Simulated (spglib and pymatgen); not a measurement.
YNO₄ in Aem2

Space group Aem2 (No. 39); a = 10.095 Å, b = 5.511 Å, c = 5.676 Å, α = β = γ = 90.00°

| atom | site | symmetry | x | y | z |
|---|---|---|---|---|---|
| Y | 4c | .m. | 0.1128 | 0.2500 | 0.5490 |
| N | 4c | .m. | 0.6682 | 0.2500 | 0.4110 |
| O | 4a | ..2 | 0.0000 | 0.0000 | 0.2879 |
| O | 4c | .m. | 0.4309 | 0.2500 | 0.0305 |
| O | 8d | 1 | 0.7268 | 0.0522 | 0.3393 |

**Question.** Expand the sites to the full conventional cell.

**Answer.** 24 atoms, in fractional coordinates:

```
atom       x       y       z
----  ------  ------  ------
Y     0.1128  0.2500  0.5490
Y     0.1128  0.7500  0.0490
Y     0.8872  0.2500  0.0490
Y     0.8872  0.7500  0.5490
N     0.3318  0.2500  0.9110
N     0.3318  0.7500  0.4110
N     0.6682  0.2500  0.4110
N     0.6682  0.7500  0.9110
O     0.0000  0.0000  0.2879
O     0.0000  0.0000  0.7879
O     0.0000  0.5000  0.2879
O     0.0000  0.5000  0.7879
O     0.4309  0.2500  0.0305
O     0.4309  0.7500  0.5305
O     0.5691  0.2500  0.5305
O     0.5691  0.7500  0.0305
O     0.2732  0.0522  0.8393
O     0.2732  0.4478  0.8393
O     0.2732  0.5522  0.3393
O     0.2732  0.9478  0.3393
O     0.7268  0.0522  0.3393
O     0.7268  0.4478  0.3393
O     0.7268  0.5522  0.8393
O     0.7268  0.9478  0.8393
```

The structure is the DFT-relaxed one (GGA, GGA+U or r2SCAN) of Materials Project entry mp-1216049. Worked out with spglib and pymatgen to 0.01 Å.
